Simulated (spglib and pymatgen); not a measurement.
Space group Im-3m (No. 229); a = b = c = 11.875 Å, α = β = γ = 90.00°

```csv
atom,site,symmetry,x,y,z
Tl,24h,m.m2,0.0000,0.3532,0.3532
Tl,16f,.3m,0.1697,0.1697,0.1697
Tl,2a,m-3m,0.0000,0.0000,0.0000
Sb,12e,4m.m,0.0000,0.0000,0.3027
```

Primitive lattice vectors (Å):
```
-5.9377   5.9377   5.9377
 5.9377  -5.9377   5.9377
 5.9377   5.9377  -5.9377
```

### Question
Compute the reciprocal basis b1, b2, b3 (a_i·b_j = 2π δ_ij).

### Answer
rows in 1/Å:
```
0.0000  0.5291  0.5291
0.5291  0.0000  0.5291
0.5291  0.5291  0.0000
```

Zone volume 0.2962 Å⁻³.

### Question
How many irreducible k-points remain of a Γ-centred 4×4×4 mesh, with time reversal?

### Answer
8 of 64.

Coordinates from mp-621624 of the Materials Project (computed, not measured). (spglib and pymatgen; tolerance 0.01 Å.)
